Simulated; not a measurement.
Cl₃Gd (SMILES [Cl][Gd]([Cl])[Cl]), multiplicity 8, geometry from GFN2-xTB (such geometries of metal compounds can be far from the true shape) (core potentials on Gd). Base run: the program with PBE/def2-SV(P).

Here is a job for the program.
Input for the program:
```yaml
crystal:
  periodic: [false, false, false]
  atoms:
    - {symbol: Gd, position_ang: [0.28229542, -0.04901644, -0.05476300]}
    - {symbol: Cl, position_ang: [2.69267389, -0.56285466, -0.58782680]}
    - {symbol: Cl, position_ang: [-1.79896448, -0.35027554, 1.45095180]}
    - {symbol: Cl, position_ang: [-1.95646863, 1.09766270, -0.65695841]}
basis:
  gaussian:
    orbitals: def2-SV_P_.json
hamiltonian:
  xc: pbe
magnetization: {spin_polarized: true, initial_magnetization: 7}
```
The basis file holds def2-SV(P) in the JSON format of the Basis Set Exchange.

Variants of this job, named by their change:

| change | basis functions | E (Eh) | core-seconds (rough) | outcome |
|---|---|---|---|---|
| base | 122 | -2145.38009 | 90 | converged |
| basis = def2-QZVP | - | - | - | cut at the time limit |
| basis = def2-SVP | 131 | -2145.38124 | 100 | converged |
| basis = def2-TZVP | 203 | -2145.88394 | 200 | converged |
| basis = def2-TZVPP | ? | ? | 200 | converged |

### Question
Complete the blanks.

### Answer

- basis = def2-TZVPP, basis functions: 227
- basis = def2-TZVPP, E (Eh): -2145.88417

Totals compare only among sets that treat the same electrons; sets with core potentials leave the core out.
